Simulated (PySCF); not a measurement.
Gas-phase reaction: 3 H + 2 BCl = BHCl2 + BH2

Energies from PySCF (xtb for GFN2), thermal terms from the rigid-rotor harmonic-oscillator model, ideal gas at 1 bar. S°(298 K) at PBE0/def2-TZVP differs from the NASA 1993 table for BH2 (+14 J/mol/K); whether the harmonic model or the table's entry is off was not settled. † marks an energy on the PBE0/def2-TZVP geometry and frequencies; other levels use their own. Open shells (unrestricted): H (multiplicity 2), BH2 (multiplicity 2); the rest are closed-shell singlets. GFN2 has no spin-polarisation term. The harmonic model lacks anharmonicity and excited electronic states, which grow with temperature; levels with a mode under 35 cm⁻¹ are left out.

| level | ΔE electronic, kJ | ΔH°(298 K), kJ | ΔS°(298 K), J/K | ΔG°(2000 K), kJ |
|---|---|---|---|---|
| BLYP/def2-TZVP† | -992 | -940 | -308 | -266 |
| GFN2-xTB | -1168 | -1122 | -304 | -467 |
| PBE/def2-SVP | -1001 | -951 | -308 | -280 |
| PBE/def2-TZVP† | -995 | -943 | -308 | -270 |
| LDA/def2-TZVP† | -1090 | -1038 | -308 | -364 |
| ωB97M-V/def2-TZVP† | -992 | -940 | -308 | -266 |
ΔH° is lowest at GFN2-xTB and highest at ωB97M-V/def2-TZVP†. No reference value is set beside these.
